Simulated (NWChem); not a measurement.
System: fluoroethylene carbonate (C₃H₃FO₃); SMILES O=C1OC[C@H](F)O1

```xyz
10

O     -0.5797    -2.1963     0.2466
C     -0.1639    -1.1108     0.0377
O      1.0869    -0.6820     0.2820
C      1.2518     0.6338    -0.2006
C     -0.1799     1.0968    -0.4428
F     -0.6285     1.8328     0.6060
O     -0.8879    -0.0924    -0.5144
H      1.7493     1.2537     0.5568
H      1.8474     0.6217    -1.1269
H     -0.3426     1.6763    -1.3632
```
Atoms are numbered in this order, from 1.

Program: NWChem. Pople sets run with spherical d functions. Structure relaxed at the PBE0/def2-SVP level. Total energies compare along this basis series because the functional is fixed.

| level | basis functions | energy (Ha) | highest occupied level (eV) | orbital gap (eV) | dipole (D) | relative time |
|---|---|---|---|---|---|---|
| PBE0/STO-3G | 38 | -435.2397 | -5.39 | 9.30 | 3.43 | 1 |
| PBE0/3-21G | 69 | -438.7404 | -8.68 | 9.60 | 4.79 | 1 |
| PBE0/6-31G* | 104 | -441.1795 | -8.80 | 9.72 | 4.64 | 5 |
| PBE0/6-31+G* | 132 | -441.2000 | -9.18 | 9.15 | 4.93 | 9 |
| PBE0/6-311G** | 144 | -441.3033 | -8.98 | 9.66 | 4.71 | 9 |
| PBE0/6-311++G** | 175 | -441.3157 | -9.21 | 8.86 | 4.91 | 10 |

Times are rough ratios from one shared machine.
